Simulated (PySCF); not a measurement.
Gas-phase reaction: 2 GeCl3 + 2 GeHF3 → GeH2 + 6 Cl + 3 GeF2

Method: PySCF energies (xtb for GFN2) plus ideal-gas RRHO corrections (1 bar). † marks an energy on the PBE0/def2-TZVP geometry and frequencies; other levels use their own. MP2 and CCSD(T) freeze the core. Open shells (unrestricted): GeCl3 (multiplicity 2), Cl (multiplicity 2); the rest are closed-shell singlets. GFN2 has no spin-polarisation term. Spin-orbit splitting is ignored; it lowers the true energy and changes the entropy of Cl. Ge: all electrons, no relativistic terms. GeCl3, GeHF3, GeH2: computed as isolated molecules; such fragments, hydroxides, amides, oligomers or adducts are transient or little studied in the gas. MP2 isn't extrapolated to the basis-set limit. CCSD(T) isn't extrapolated to the basis-set limit.

| level | ΔH°(298 K), kJ |
|---|---|
| BLYP/def2-TZVP† | 1493 |
| CCSD(T)/def2-SVP† | 1539 |
| GFN2-xTB | (withheld) |
| HF/def2-TZVP† | (withheld) |
| M06-2X/def2-TZVP† | (withheld) |
| MP2/def2-SVP† | 1662 |
| PBE/def2-TZVP† | 1703 |
| PBE0/def2-QZVP† | 1714 |
| PBE0/def2-SVP† | 1710 |
| LDA/def2-TZVP† | 2023 |
| ωB97X-V/def2-TZVP† | (withheld) |

**Question.** Complete the blanks.

**Answer.** 
- GFN2-xTB, ΔH°(298 K), kJ: 1309
- HF/def2-TZVP†, ΔH°(298 K), kJ: 1311
- M06-2X/def2-TZVP†, ΔH°(298 K), kJ: 1797
- ωB97X-V/def2-TZVP†, ΔH°(298 K), kJ: 1707
